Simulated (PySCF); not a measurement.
GeHF2Br, SMILES [F][GeH]([F])[Br]. Atoms are numbered in the order given.

```xyz
5

Ge    -0.7687     0.2997     0.0000
F     -1.4577    -0.4969     1.3701
F     -1.4577    -0.4969    -1.3701
Br     1.4858    -0.0691     0.0000
H     -1.1672     1.7733     0.0000
```
Charge 0, spin multiplicity 1.

The structure is a stationary point at B3LYP-D3(BJ)/def2-SVP. The structure was generated by enumeration, and PubChem lists no compound with its InChIKey, so it may never have been made.

Two levels are set side by side: PBE/pcSseg-1 (PySCF) and HF/pcSseg-1 (PySCF). GIAO shifts against CFCl3 (¹⁹F), GeH4 (⁷³Ge), TMS (¹H) at the same level; non-relativistic, no solvent, atoms listed together averaged. Without spin–orbit terms, shifts of atoms bonded to Cl or Br come out too high at both levels. Differences are taken from unrounded values.

```
quantity                    HF     PBE  PBE minus HF
----------------------  ------  ------  ------------
δ(⁷³Ge) of Ge1 (ppm)     263.9   407.1         143.2
δ(¹⁹F) of F2, F3 (ppm)  -128.2  -127.2           0.9
δ(¹H) of H5 (ppm)         6.17    7.26          1.08
```

Rough cost on one machine, each run with all the roots and properties that it gave: HF against PBE within a factor of 2.
